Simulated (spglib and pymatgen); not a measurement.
Input:

```
SbTeClO3
1.0
   11.67437     0.00000     0.00000
    0.00000     5.51181     0.00000
    0.00000     0.00000     7.27707
Sb Te Cl O
4 4 4 12
Direct
  0.75747   0.25000   0.91753
  0.24253   0.75000   0.08247
  0.74253   0.75000   0.41753
  0.25747   0.25000   0.58247
  0.92423   0.75000   0.81968
  0.07577   0.25000   0.18032
  0.57577   0.25000   0.31968
  0.42423   0.75000   0.68032
  0.57730   0.75000   0.10411
  0.42270   0.25000   0.89589
  0.92270   0.25000   0.60411
  0.07730   0.75000   0.39589
  0.87423   0.99528   0.99184
  0.12577   0.00472   0.00816
  0.62577   0.00472   0.49184
  0.37423   0.99528   0.50816
  0.37423   0.50472   0.50816
  0.62577   0.49528   0.49184
  0.12577   0.49528   0.00816
  0.87423   0.50472   0.99184
  0.27944   0.75000   0.80455
  0.72056   0.25000   0.19545
  0.22056   0.25000   0.30455
  0.77944   0.75000   0.69545
```

**Question.** What is the symmetry of this crystal? Give space group, standard cell and sites.

**Answer.** Orthorhombic, point group mmm, Pearson symbol oP24; the primitive cell holds 24 atoms. Sites, in one of the equivalent choices of origin:

Space group Pnma (No. 62); a = 11.6744 Å, b = 5.5118 Å, c = 7.2771 Å, α = 90.00°, β = 90.00°, γ = 90.00°

```
atom  site  symmetry       x       y       z
----  ----  --------  ------  ------  ------
Sb      4c       .m.  0.2425  0.7500  0.0825
Te      4c       .m.  0.0758  0.2500  0.1803
Cl      4c       .m.  0.0773  0.7500  0.3959
O       8d         1  0.1258  0.0047  0.0082
O       4c       .m.  0.2206  0.2500  0.3045
```

Coordinates from mp-559379 of the Materials Project (computed, not measured). By spglib and pymatgen, symprec 0.01 Å.
